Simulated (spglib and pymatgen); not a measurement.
Space group P-1 (No. 2); a = 6.4182 Å, b = 6.6543 Å, c = 6.7838 Å, α = 87.70°, β = 82.38°, γ = 66.30°

| atom | site | symmetry | x | y | z |
|---|---|---|---|---|---|
| Na | 2i | 1 | 0.2819 | 0.1790 | 0.8636 |
| Mn | 2i | 1 | 0.9016 | 0.2185 | 0.3473 |
| P | 2i | 1 | 0.2187 | 0.7638 | 0.1288 |
| P | 2i | 1 | 0.3505 | 0.3496 | 0.3800 |
| O | 2i | 1 | 0.2471 | 0.4700 | 0.5840 |
| O | 2i | 1 | 0.2063 | 0.2344 | 0.3180 |
| O | 2i | 1 | 0.3641 | 0.5251 | 0.2182 |
| O | 2i | 1 | 0.3853 | 0.8613 | 0.0564 |
| O | 2i | 1 | 0.0445 | 0.8899 | 0.3165 |
| O | 2i | 1 | 0.9130 | 0.2751 | 0.0273 |
| O | 2i | 1 | 0.6009 | 0.1856 | 0.3846 |

Question: Compute the powder pattern for neutron radiation (λ = 1.5401 Å).

Answer: Simulated powder pattern, neutron, λ = 1.5401 Å (kinematic, ideal powder, no thermal factors, coherent scattering alone; the 30 strongest lines at most, above 1 %, up to 2θ = 90°):

```
2θ (°)  d (Å)  I/Imax (%)                hkl
------  -----  ----------  -----------------
19.79   4.482          25              (011)
19.86   4.465          66              (111)
21.38   4.151          66           (-1 0 1)
27.29   3.264          59           (1 -1 1)
30.14   2.962          28           (0 -1 2)
30.52   2.925          36              (012)
30.85   2.895          81           (1 2 -1)
32.04   2.790          39           (0 -2 1)
34.20   2.619          39              (221)
38.34   2.345         100           (-1 1 2)
39.30   2.290          33           (1 2 -2)
40.10   2.246          55           (2 -1 1)
40.35   2.233          64              (222)
44.57   2.031          24              (030)
46.03   1.969          26           (2 3 -1)
49.86   1.827          24     (223)+(-1 1 3)
50.40   1.809          29           (-2 1 2)
54.02   1.696          21           (2 -1 3)
59.15   1.560          27           (1 -3 2)
60.29   1.533          19              (340)
64.75   1.438          29              (432)
66.17   1.411          21  (2 -3 1)+(2 1 -4)
74.25   1.276          34           (-2 3 2)
75.39   1.259          25              (225)
75.54   1.257          24           (3 -1 4)
77.99   1.224          22              (532)
78.49   1.217          29              (512)
81.10   1.185          36              (344)
82.23   1.171          31           (2 -4 0)
82.68   1.166          21     (-2 0 5)+(500)
```

The structure is the DFT-relaxed one (GGA, GGA+U or r2SCAN) of Materials Project entry mp-1192230. By spglib and pymatgen, symprec 0.01 Å.
